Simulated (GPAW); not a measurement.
# N K ELNES/XANES of wurtzite (AlN)₁₋ₓ(InN)ₓ at x = 0.25 from DFT, part 2 of 3

What does the N K edge look like in wurtzite (AlN)₁₋ₓ(InN)ₓ at x = 0.25?

GPAW 26.7.0; X-ray absorption from dipole matrix elements to empty bands, plane-wave PAW PBE.

So far. Step 3 (The field without a hole): The mesh shows a gap of 2.39 eV. The excited electron is kept all the same, so that all members of the series, with or without a gap, are treated alike.

## Step 5: Spectrum with XCH, N atom 2

The holes are 5.2 Å apart. In GPAW the data set carries the hole's charge, so charge=0 means a charged cell and charge=-1 a neutral one. The excited electron is kept in the cell, where it fills the lowest empty states and screens the hole. After the field has converged, empty bands are computed with the density fixed and the dipole matrix elements are summed.

The absorber has 3 Al at 1.91 Å and 1 In at 2.16 Å (distorted tetrahedral).

xas.py reads:

```python
import numpy as np
from ase import Atoms
from ase.parallel import parprint, paropen
from gpaw import GPAW, PW, FermiDirac, Mixer, MixerDif, setup_paths
from gpaw.test import gen
setup_paths.insert(0, '.')
gen('N', name='fch1s', xcname='PBE', corehole=(1, 0, 1), write_xml=True)
from gpaw.mpi import world
world.barrier()

atoms = Atoms('InNAlNAlNInNAlNAlNAlNAlN',
    cell=[[6.4405, 0, 0],
     [0, 5.577637, 0],
     [0, 0, 5.16225]],
    scaled_positions=[[0.9923767, 0.0072712, 0.0034738],
     [0.9986523, 0.3750677, 0.1317585],
     [0.9939246, 0.3437995, 0.5004626],
     [0.9781942, 0.0154777, 0.5840889],
     [0.2572899, 0.4912158, 0.0000299],
     [0.272764, 0.8195485, 0.0828293],
     [0.2585188, 0.827726, 0.5027585],
     [0.2526797, 0.4599688, 0.6313605],
     [0.5061434, 0.0036033, 0.999287],
     [0.5029299, 0.3274494, 0.1280151],
     [0.5082497, 0.3309812, 0.5033927],
     [0.5263751, 0.0163005, 0.633952],
     [0.7428953, 0.5041001, 0.003656],
     [0.7244491, 0.8186946, 0.1345454],
     [0.7449042, 0.8313756, 0.4997444],
     [0.7482202, 0.5075174, 0.6284107]],
    pbc=True)
atoms.calc = calc = GPAW(legacy_gpaw=True, mode=PW(500, force_complex_dtype=True), xc='PBE', setups={1: 'fch1s'},
    kpts={'size': (3, 3, 3), 'gamma': True}, occupations=FermiDirac(0.04),
    charge=-1, mixer=Mixer(0.1, 5, 50), maxiter=150,
    convergence={'density': 0.0001, 'eigenstates': 1e-6}, txt='scf.txt')
energy = atoms.get_potential_energy() + calc.get_reference_energy()
ef = calc.get_fermi_level()
out = dict(energy=energy, fermi=ef, forces=atoms.get_forces().tolist())
parprint(f'all-electron energy {energy:.4f} eV, Fermi level {ef:.4f} eV')
ev = np.array([[calc.get_eigenvalues(k, s) for k in range(len(calc.get_ibz_k_points()))] for s in range(calc.get_number_of_spins())])
out['homo'], out['lumo'], out['counts'] = ev[ev < ef].max(), ev[ev > ef].min(), sorted(set((ev < ef).sum((0, 2)).tolist()))
out['filled'] = (ev[:, 0] < ef).sum(1).tolist()

from ase.units import Ha
from gpaw.xas import dipole_matrix_elements
nb = int(calc.get_number_of_electrons() / 2) + 97
top, nb = nb, nb + 8 + nb // 12
nscf = calc.fixed_density(kpts={'size': (4, 4, 4), 'gamma': True}, nbands=nb,
    convergence={'bands': top, 'eigenstates': 5e-3}, maxiter=60, txt='nscf.txt')
cell = atoms.cell.array
ops = [cell.T @ U.T @ np.linalg.inv(cell.T) for U in nscf.wfs.kd.symmetry.op_scc]
filled = [42]  # bands filled in the ground state, by spin
E = np.arange(-6, 30, 0.1)
fwhm = np.interp(E, [4, 25], [0.9, 3.5])
Y, X, zero, highest = 0, 0, 1e9, 1e9
for spin in range(nscf.get_number_of_spins()):
    wfs = nscf.wfs
    mine = wfs.bd.get_slice()  # this rank's bands
    A = dipole_matrix_elements(wfs.setups[1])
    eps = np.zeros((wfs.kd.nibzkpts, nb))
    d = np.zeros((3, A.shape[1], wfs.kd.nibzkpts, nb), complex)
    for kpt in wfs.kpt_u:
        if kpt.s == spin and 1 in kpt.P_ani:
            eps[kpt.k, mine] = kpt.eps_n * Ha
            d[:, :, kpt.k, mine] = (kpt.weight * wfs.nspins / 2) ** 0.5 * np.inner(A, kpt.P_ani[1])
    world.sum(eps)
    world.sum(d)
    T = np.einsum('amkn,bmkn->abkn', d, d.conj()).real
    T = sum(np.einsum('ai,ijkn,bj->abkn', R, T, R) for R in ops) / len(ops)
    empty = np.ones_like(eps, bool) & (np.arange(nb) >= filled[spin])
    zero, highest = min(zero, eps[empty].min()), min(highest, eps[:, top - 1].min())
    lines = [(eps, T, empty)] if spin == 0 else lines + [(eps, T, empty)]
for eps, T, empty in lines:
    f = np.einsum('aakn->akn', T).reshape(3, -1)
    x = eps.ravel() - zero
    w = np.interp(x, E, fwhm) / 2.35482
    g = np.exp(-0.5 * ((E[:, None] - x) / w) ** 2) / (w * (2 * np.pi) ** 0.5)
    Y = Y + (f * empty.ravel()) @ g.T
    X = X + (f * ~empty.ravel()) @ g.T
out.update(E=E.round(2).tolist(), xas=Y.tolist(), xes=X.tolist(), zero=zero, valid=highest - zero, nk=len(eps), nb=nb)
for i in range(0, len(E), 10):
    parprint(f'{E[i]:7.2f}', *(f'{v:10.3e}' for v in Y[:, i]))
import json
with paropen('out.json', 'w') as f:
    json.dump(out, f)
```

Started as:

```sh
> OMP_NUM_THREADS=1 mpirun -n 4 gpaw python xas.py
```

Numbers of over 12 decimals in the logs are rounded to 6 here.

Log:

```text
Input parameters:
  charge: -1
  convergence: {density: 0.0001,
                eigenstates: 1e-06}
  kpts: {gamma: True,
         size: (3, 3, 3)}
  maxiter: 150
  mixer: {backend: pulay,
          beta: 0.1,
          method: separate,
          nmaxold: 5,
          weight: 50}
  mode: {ecut: 500.0,
         force_complex_dtype: True,
         name: pw}
  occupations: {fixmagmom: False,
                name: fermi-dirac,
                width: 0.04}
  setups: {1: fch1s}
  xc: PBE

Initialize ...

[... PAW data sets ...]

Reference energy: -371004.892325  # eV

Spin-paired calculation

[... convergence settings ...]
Symmetries present (total): 1
  [... symmetry matrices ...]

27 k-points: 3 x 3 x 3 Monkhorst-Pack grid
14 k-points in the irreducible part of the Brillouin zone
       k-points in crystal coordinates                weights
   0:     0.00000000    0.00000000    0.00000000          1/27
   1:     0.00000000    0.00000000    0.33333333          2/27
   2:     0.00000000    0.33333333   -0.33333333          2/27
   3:     0.00000000    0.33333333    0.00000000          2/27
   4:     0.00000000    0.33333333    0.33333333          2/27
   5:     0.33333333   -0.33333333   -0.33333333          2/27
   6:     0.33333333   -0.33333333    0.00000000          2/27
   7:     0.33333333   -0.33333333    0.33333333          2/27
   8:     0.33333333    0.00000000   -0.33333333          2/27
   9:     0.33333333    0.00000000    0.00000000          2/27
          ...
  13:     0.33333333    0.33333333    0.33333333          2/27

Wave functions: Plane wave expansion
  Cutoff energy: 500.000 eV
  Number of coefficients (min, max): 4705, 4717
  Pulay-stress correction: 0.000000 eV/Ang^3 (de/decut=0.000000)
  Using FFTW library
  Wavefunction extrapolation:
    Improved wavefunction reuse through dual PAW basis

Occupation numbers: Fermi-Dirac:
  width: 0.0400  # eV

Eigensolver
   Davidson(niter=2)

Densities:
  Coarse grid: 35*30*27 grid
  Fine grid: 70*60*54 grid
  Total Charge: 0.000000

Density mixing:
  Method: separate
  Backend: pulay
  Linear mixing parameter: 0.1
  old densities: 5
  Width of damping distribution: 1.1
  Damping of long wavelength oscillations: 50

[... Hamiltonian set-up ...]
Number of atoms: 16
Number of atomic orbitals: 74
Number of bands in calculation: 55
Number of valence electrons: 85
Bands to converge: occupied

... initialized

Initializing position-dependent things.

Density initialized from atomic densities
Creating initial wave functions:
  55 bands from LCAO basis set

Positions:
   0 In     6.391402    0.040556    0.017933    ( 0.0000,  0.0000,  0.0000)
   1 N      6.431820    2.091991    0.680170    ( 0.0000,  0.0000,  0.0000)
   2 Al     6.401371    1.917589    2.583513    ( 0.0000,  0.0000,  0.0000)
   3 N      6.300060    0.086329    3.015213    ( 0.0000,  0.0000,  0.0000)
   4 Al     1.657076    2.739823    0.000154    ( 0.0000,  0.0000,  0.0000)
   5 N      1.756737    4.571144    0.427586    ( 0.0000,  0.0000,  0.0000)
   6 In     1.664990    4.616755    2.595365    ( 0.0000,  0.0000,  0.0000)
[...]
13 N      4.665814    4.566381    0.694557    ( 0.0000,  0.0000,  0.0000)
  14 Al     4.797556    4.637111    2.579806    ( 0.0000,  0.0000,  0.0000)
  15 N      4.818912    2.830748    3.244013    ( 0.0000,  0.0000,  0.0000)

Unit cell:
           periodic     x           y           z      points  spacing
  1. axis:    yes    6.440500    0.000000    0.000000    35     0.1840
  2. axis:    yes    0.000000    5.577637    0.000000    30     0.1859
  3. axis:    yes    0.000000    0.000000    5.162250    27     0.1912

  Lengths:   6.440500   5.577637   5.162250
  Angles:   90.000000  90.000000  90.000000

Effective grid spacing dv^(1/3) = 0.1870

iter:   1  -139.217505
iter:   2  -130.374168   -1.09  -0.71
iter:   3  -120.197832   -0.45  -0.81
iter:   4  -120.169211   -1.98  -1.18
iter:   5  -120.195734c  -2.20  -1.27
iter:   6  -120.170217c  -1.85  -1.86
iter:   7  -120.078871   -2.63  -1.93
iter:   8  -120.077395   -3.89  -2.35
iter:   9  -120.076173c  -4.27  -2.52
iter:  10  -120.075766c  -4.20  -2.70
iter:  11  -120.075618c  -5.33  -3.07
iter:  12  -120.075565c  -5.44  -3.17
iter:  13  -120.075514c  -5.30  -3.23
iter:  14  -120.075476c  -5.85  -3.59
iter:  15  -120.075472c  -6.97c -3.92
iter:  16  -120.075472c  -6.71c -3.97
iter:  17  -120.075472c  -7.35c -4.23c

Converged after 17 iterations.

Dipole moment: (11.120799, -6.763926, -7.890766) |e|*Ang

Energy contributions relative to reference atoms: (reference = -371004.892325)

Kinetic:       +148.766442
Potential:     -128.869161
External:        +0.000000
XC:            -139.490185
Entropy (-ST):   -0.009378
Local:           -0.477878
SIC:             +0.000000
--------------------------
Free energy:   -120.080161
Extrapolated:  -120.075472

Showing only first 2 kpts
 Kpt  Band  Eigenvalues  Occupancy
  0    40      6.13911    2.00000
  0    41      6.58108    2.00000
  0    42      8.50155    2.00000
  0    43     10.97470    0.00000

  1    40      6.15255    2.00000
  1    41      6.37079    2.00000
  1    42      9.83159    1.99977
[...]
Fermi level: 10.19497

No gap
No difference between direct/indirect transitions

Forces in eV/Ang:
  0 In    0.03841   -1.03733   -0.43730
  1 N     0.02354    1.99597    0.94411
  2 Al    0.05889   -0.35682    0.88206
  3 N    -0.09387    0.42661   -0.72223
  4 Al    0.89193    0.32202   -0.28538
  5 N     0.05674   -0.72628   -0.09833
  6 In    0.05392    0.29188   -0.08217
[...]
13 N    -0.10914   -0.81660    0.12064
 14 Al   -0.14926    0.26344   -0.04201
 15 N     0.50631   -0.13176   -0.05776
Scalar-relativistic atomic PBE calculation for N (Nitrogen, Z=7)
Core hole in 1s state (1s occupation: 1.0)
300 radial gridpoints.
|------------------------------------------------|
|------------------------------------------------|
[... the atom generator's iteration count ...]

Energy contributions:
-------------------------
Kinetic:      +38.893141
XC:            -4.740592
Potential:    -73.160590
-------------------------
Total:        -39.008042

state      eigenvalue         ekin         rmax
-----------------------------------------------
1s^1.0 :   -16.784323    23.680985        0.144
2s^2.0 :    -1.344151     3.188451        0.910
2p^3.0 :    -0.921356     2.945085        0.787
-----------------------------------------------
(units: Bohr and Hartree)

Generating PAW setup
Kinetic energy of the core from tauc = 23.696066
Cutoffs:
rc(s)=1.140
rc(p)=1.000
rc(d)=1.090
rc(vbar)=1.120
rc(comp)=1.090
rc(nct)=1.140

Kinetic energy of the core states: 23.680985
Charge: 1.0
Core electrons: 1.0
Valence electrons: 5.0
Pseudo-core charge: 0.003697
Shape function alpha=8.417
Pseudo-electron charge 4.916039
state    eigenvalue         norm
--------------------------------
2s(2) :    -1.344151     1.101188
*s    :    -0.344151
2p(3) :    -0.921356     0.903322
*p    :     0.078644
*d    :     0.000000
--------------------------------

Diagonalizing with gridspacing h=0.050

state   all-electron     PAW
-------------------------------
2s:      -1.344151    -1.345632
2p:      -0.921356    -0.925433
*d:                   -0.065555
*f:                   -0.013847
-------------------------------
all-electron energy -371124.9678 eV, Fermi level 10.1950 eV
[...]
27.00  9.079e-05  8.988e-05  8.593e-05
  28.00  8.271e-05  9.375e-05  7.619e-05
  29.00  7.501e-05  9.471e-05  7.064e-05
```

Wall time 98 s (4 MPI ranks of Intel Xeon at 2.60GHz (Ice Lake), shared host); peak memory 0.49 GiB.

The N K spectrum, N atom 2, excited-electron core hole (neutral cell) (energy from the bottom of the conduction band, which holds the excited electron; intensity scaled to a mean of 1 over the first 20 eV):

| E (eV) | isotropic | ε ∥ x | ε ∥ y | ε ∥ z |
| --- | --- | --- | --- | --- |
| -2.0 | 0.00 | 0.00 | 0.00 | 0.00 |
| -1.5 | 0.00 | 0.00 | 0.00 | 0.00 |
| -1.0 | 0.00 | 0.00 | 0.00 | 0.00 |
| -0.5 | 0.00 | 0.00 | 0.01 | 0.00 |
| 0.0 | 0.01 | 0.01 | 0.03 | 0.01 |
| 0.5 | 0.08 | 0.03 | 0.16 | 0.04 |
| 1.0 | 0.29 | 0.08 | 0.62 | 0.17 |
| 1.5 | 0.63 | 0.14 | 1.41 | 0.33 |
| 2.0 | 0.84 | 0.38 | 1.68 | 0.47 |
| 2.5 | 1.06 | 0.87 | 1.55 | 0.76 |
| 3.0 | 1.49 | 1.46 | 1.69 | 1.31 |
| 3.5 | 1.83 | 1.70 | 2.04 | 1.76 |
| 4.0 | 1.68 | 1.45 | 2.00 | 1.60 |
| 4.5 | 1.48 | 1.19 | 1.97 | 1.27 |
| 5.0 | 1.56 | 1.38 | 1.98 | 1.33 |
| 5.5 | 1.68 | 2.06 | 1.46 | 1.50 |
| 6.0 | 1.75 | 2.53 | 1.10 | 1.64 |
| 6.5 | 1.80 | 2.45 | 1.13 | 1.81 |
| 7.0 | 1.81 | 2.16 | 1.20 | 2.06 |
| 7.5 | 1.90 | 2.11 | 1.17 | 2.41 |
| 8.0 | 1.89 | 2.06 | 1.13 | 2.47 |
| 8.5 | 1.63 | 1.65 | 1.17 | 2.08 |
| 9.0 | 1.31 | 1.14 | 1.28 | 1.52 |
| 9.5 | 1.09 | 0.87 | 1.34 | 1.07 |
| 10.0 | 0.96 | 0.81 | 1.30 | 0.77 |
| 10.5 | 0.88 | 0.83 | 1.19 | 0.61 |
| 11.0 | 0.84 | 0.86 | 1.08 | 0.58 |
| 11.5 | 0.81 | 0.83 | 0.97 | 0.64 |
| 12.0 | 0.77 | 0.73 | 0.85 | 0.72 |
| 12.5 | 0.69 | 0.59 | 0.73 | 0.74 |
| 13.0 | 0.59 | 0.46 | 0.62 | 0.68 |
| 13.5 | 0.50 | 0.38 | 0.53 | 0.59 |
| 14.0 | 0.45 | 0.36 | 0.47 | 0.53 |
| 14.5 | 0.45 | 0.40 | 0.44 | 0.51 |
| 15.0 | 0.47 | 0.46 | 0.43 | 0.51 |
| 15.5 | 0.48 | 0.52 | 0.42 | 0.51 |
| 16.0 | 0.50 | 0.56 | 0.40 | 0.54 |
| 16.5 | 0.53 | 0.60 | 0.40 | 0.59 |
| 17.0 | 0.58 | 0.65 | 0.41 | 0.68 |
| 17.5 | 0.65 | 0.74 | 0.44 | 0.78 |
| 18.0 | 0.74 | 0.85 | 0.50 | 0.88 |
| 18.5 | 0.83 | 0.97 | 0.56 | 0.96 |
| 19.0 | 0.91 | 1.09 | 0.63 | 1.00 |
| 19.5 | 0.97 | 1.20 | 0.67 | 1.02 |
| 20.0 | 1.01 | 1.30 | 0.71 | 1.02 |
| 20.5 | 1.05 | 1.37 | 0.75 | 1.03 |
| 21.0 | 1.08 | 1.41 | 0.79 | 1.05 |
| 21.5 | 1.11 | 1.42 | 0.83 | 1.08 |
| 22.0 | 1.14 | 1.41 | 0.88 | 1.12 |
| 22.5 | 1.15 | 1.37 | 0.91 | 1.16 |
| 23.0 | 1.14 | 1.30 | 0.92 | 1.19 |
| 23.5 | 1.10 | 1.22 | 0.90 | 1.20 |
| 24.0 | 1.05 | 1.12 | 0.86 | 1.17 |
| 24.5 | 0.99 | 1.04 | 0.81 | 1.11 |
| 25.0 | 0.92 | 0.96 | 0.77 | 1.03 |
| 25.5 | 0.87 | 0.90 | 0.75 | 0.95 |
| 26.0 | 0.82 | 0.86 | 0.75 | 0.87 |

Main maxima below 24 eV (height): 3.6 eV (1.84), 7.7 eV (1.92) and 22.5 eV (1.15). A K edge sees empty p states on the absorber.

The total-energy difference is 406.05 eV. One term is added: -7.82 eV, since the hole is spin-paired here and a spin-polarised one costs that much less in the free atom (computed apart). The photon energy is then 398.23 eV. The functional leaves an error of a few eV in such absolute values.

## Step 6: Reference energy of the cell

The absorbing element, whose data set is made anew, changes for the next run, so it gets a reference energy of its own.

scf.py reads:

```python
import numpy as np
from ase import Atoms
from ase.parallel import parprint, paropen
from gpaw import GPAW, PW, FermiDirac, Mixer, MixerDif, setup_paths
from gpaw.test import gen
setup_paths.insert(0, '.')
gen('Al', name='nch1s', xcname='PBE', corehole=(1, 0, 0), write_xml=True)
from gpaw.mpi import world
world.barrier()

atoms = Atoms('InNAlNAlNInNAlNAlNAlNAlN',
    cell=[[6.4405, 0, 0],
     [0, 5.577637, 0],
     [0, 0, 5.16225]],
    scaled_positions=[[0.9923767, 0.0072712, 0.0034738],
     [0.9986523, 0.3750677, 0.1317585],
     [0.9939246, 0.3437995, 0.5004626],
     [0.9781942, 0.0154777, 0.5840889],
     [0.2572899, 0.4912158, 0.0000299],
     [0.272764, 0.8195485, 0.0828293],
     [0.2585188, 0.827726, 0.5027585],
     [0.2526797, 0.4599688, 0.6313605],
     [0.5061434, 0.0036033, 0.999287],
     [0.5029299, 0.3274494, 0.1280151],
     [0.5082497, 0.3309812, 0.5033927],
     [0.5263751, 0.0163005, 0.633952],
     [0.7428953, 0.5041001, 0.003656],
     [0.7244491, 0.8186946, 0.1345454],
     [0.7449042, 0.8313756, 0.4997444],
     [0.7482202, 0.5075174, 0.6284107]],
    pbc=True)
atoms.calc = calc = GPAW(legacy_gpaw=True, mode=PW(500, force_complex_dtype=True), xc='PBE', setups={2: 'nch1s'},
    kpts={'size': (3, 3, 3), 'gamma': True}, occupations=FermiDirac(0.02),
    charge=0, mixer=Mixer(0.1, 5, 50), maxiter=150,
    convergence={'density': 0.0001, 'eigenstates': 1e-6}, txt='scf.txt')
energy = atoms.get_potential_energy() + calc.get_reference_energy()
ef = calc.get_fermi_level()
out = dict(energy=energy, fermi=ef, forces=atoms.get_forces().tolist())
parprint(f'all-electron energy {energy:.4f} eV, Fermi level {ef:.4f} eV')
ev = np.array([[calc.get_eigenvalues(k, s) for k in range(len(calc.get_ibz_k_points()))] for s in range(calc.get_number_of_spins())])
out['homo'], out['lumo'], out['counts'] = ev[ev < ef].max(), ev[ev > ef].min(), sorted(set((ev < ef).sum((0, 2)).tolist()))
out['filled'] = (ev[:, 0] < ef).sum(1).tolist()
import json
with paropen('out.json', 'w') as f:
    json.dump(out, f)
```

Started as:

```sh
> OMP_NUM_THREADS=1 mpirun -n 4 gpaw python scf.py
```

Log:

```text
Input parameters:
  convergence: {density: 0.0001,
                eigenstates: 1e-06}
  kpts: {gamma: True,
         size: (3, 3, 3)}
  maxiter: 150
  mixer: {backend: pulay,
          beta: 0.1,
          method: separate,
          nmaxold: 5,
          weight: 50}
  mode: {ecut: 500.0,
         force_complex_dtype: True,
         name: pw}
  occupations: {fixmagmom: False,
                name: fermi-dirac,
[...]
3s(2) :    -0.284901     1.047805
*s    :     0.715099
3p(1) :    -0.099662     0.998886
*p    :     0.900338
*d    :     0.000000
--------------------------------

Diagonalizing with gridspacing h=0.050

state   all-electron     PAW
-------------------------------
3s:      -0.284901    -0.284982
3p:      -0.099662    -0.099717
*d:                    0.026616
*f:                    0.063447
-------------------------------
all-electron energy -371531.0213 eV, Fermi level 7.3707 eV
[key lines of the parts left out:]
Converged after 15 iterations.
Dipole moment: (10.962373, -6.768466, -7.815643) |e|*Ang
Free energy:   -105.870139
Fermi level: 7.37067
```

It took 25 s on 4 MPI ranks; peak memory 0.29 GiB; 1.7 min of CPU time.

Reference energy: -371531.021 eV with the cores included.

(Continued in part 3 of 3.)

[Banner, clock and machine lines of the logs are left out without a mark of their own.]

[Logs are printed without paths, hosts, clocks, repeated set-up lines and the standing remarks that a program may print on its own settings, such as how far it seeks lower states.]

[Hosts, paths, dates, database ids (printed as entryN), source tags and the programs' standing remarks are cut or masked in the printed files.]

[Lists of maxima count a maximum above −3 eV only where it reaches 4 % of the highest in the window and stands out from its surroundings by 2 % of it (1.5 % where it reaches 55 %); shoulders and weaker maxima are passed over, and of the rest the first, up to two pre-edge ones and the few strongest are named.]
